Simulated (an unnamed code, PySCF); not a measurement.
Isomers of H5BSi2. Gas-phase values, no solvent. One relaxed conformer stands for each flexible species; it need not be the lowest. Strings in code marks are SMILES.

Quantity: electronic energy of isomers of H5BSi2 relative to `B1[SiH2][SiH2]1`, in kcal/mol. The DFT solution of `[SiH2]=B[SiH3]` is unstable or spin-contaminated; the geometry comes from it. The restricted reference of `[SiH2]=B[SiH3]`, `[H]/B=[SiH]\[SiH3]` and `B[SiH]=[SiH2]` is unstable towards unrestricted orbitals.

Level 1: frozen-core CCSD(T) with HF/cc-pVQZ and the correlation energy extrapolated as X^-3 from cc-pVTZ and cc-pVQZ // PBE0-D3(BJ)/def2-TZVP (unnamed code)
Level 2: BLYP/cc-pVTZ // PBE0-D3(BJ)/def2-TZVP (unnamed code)
Level 3: CAM-B3LYP/cc-pVTZ // PBE0-D3(BJ)/def2-TZVP (unnamed code)
Level 4: PBE-D3(BJ)/def2-TZVP // PBE0-D3(BJ)/def2-TZVP (PySCF)

```tsv
species	level 1	level 2	level 3	level 4
`[SiH2]=B[SiH3]`	23.0	21.9	21.9	27.0
`[H]/B=[SiH]\[SiH3]`	18.0	17.8	18.7	21.7
`B[SiH]=[SiH2]`	2.92	-0.33	1.95	3.62
```
